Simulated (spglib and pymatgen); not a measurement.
## TmGa₂Pd: a form to analyse

The cell below is in an arbitrary setting: basis, origin, orientation and order of atoms are not standard.

```
TmGa2Pd
1.0
    0.00000   -10.00120     0.00000
    2.18524    -5.00060     0.00000
    2.18524    -5.00060     6.51692
Ga Pd Tm
4 2 2
Direct
  0.48157   0.93130   0.21059
  0.22759   0.43130   0.71059
  0.48157   0.32426   0.81763
  0.22759   0.82426   0.31763
  0.65320   0.62778   0.51411
  0.05596   0.12778   0.01411
  0.76687   0.12778   0.01411
  0.94229   0.62778   0.51411
```

Q: Reduce this cell to its standard setting and name the space group.

A: Orthorhombic, point group mmm, Pearson symbol oS16; the primitive cell holds 8 atoms. Sites, in one of the equivalent choices of origin:

Space group Cmcm (No. 63); a = 4.3705 Å, b = 10.0012 Å, c = 6.5169 Å, α = β = γ = 90.00°

```tsv
atom	site	symmetry	x	y	z
Tm	4c	m2m	0.0000	0.0877	0.7500
Ga	8f	m..	0.0000	0.6270	0.0535
Pd	4c	m2m	0.0000	0.2014	0.2500
```

Coordinates from mp-11392 of the Materials Project (computed, not measured). Analysis: spglib and pymatgen, 0.01 Å.
